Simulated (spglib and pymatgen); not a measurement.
```cif
data_Ce8Cl12N4
_chemical_formula_sum 'Ce8 N4 Cl12'
_space_group_name_H-M_alt 'Ibam'
_space_group_IT_number 72
_space_group_name_Hall '-I 2 2c'
_cell_length_a 6.87367
_cell_length_b 13.72679
_cell_length_c 6.09487
_cell_angle_alpha 90.000
_cell_angle_beta 90.000
_cell_angle_gamma 90.000
loop_
_atom_site_label
_atom_site_type_symbol
_atom_site_symmetry_multiplicity
_atom_site_Wyckoff_symbol
_atom_site_fract_x
_atom_site_fract_y
_atom_site_fract_z
_atom_site_occupancy
Ce1 Ce 8 j 0.17576 0.09360 0.00000 1
N1 N 4 a 0.00000 0.00000 0.25000 1
Cl1 Cl 4 b 0.00000 0.50000 0.25000 1
Cl2 Cl 8 j 0.31566 0.30176 0.00000 1
```

### Question
How many optical modes are there at Γ, of which symmetry, and which show in IR and Raman spectra?

### Answer
Point group mmm, 12 atoms in the primitive cell, 36 modes. Γ = 4Ag + 6B1g + 4B2g + 4B3g + 2Au + 4B1u + 6B2u + 6B3u. Acoustic: B1u + B2u + B3u. IR active: 3B1u + 5B2u + 5B3u. Raman active: 4Ag + 6B1g + 4B2g + 4B3g. Silent: 2Au. (Labels as in phonopy's character tables, standard setting.)

### Question
State what symmetry allows for the dielectric, piezoelectric and elastic tensors.

### Answer
```
Item                                                                                    Value
------------------------  -------------------------------------------------------------------
Point group                                                                               mmm
Centre of inversion                                                                       yes
Chiral (Sohncke) group                                                                     no
Spontaneous polarisation                                                            forbidden
Dielectric tensor                                       3 independent; non-zero ε11, ε22, ε33
Piezoelectric tensor                                                                 all zero
Elastic tensor            9 independent; non-zero C11, C12, C13, C22, C23, C33, C44, C55, C66
```

(Cartesian frame: a along x, b in the xy plane; Voigt indices.)

The structure is the DFT-relaxed one (GGA, GGA+U or r2SCAN) of Materials Project entry mp-1101996. By spglib and pymatgen, symprec 0.01 Å.
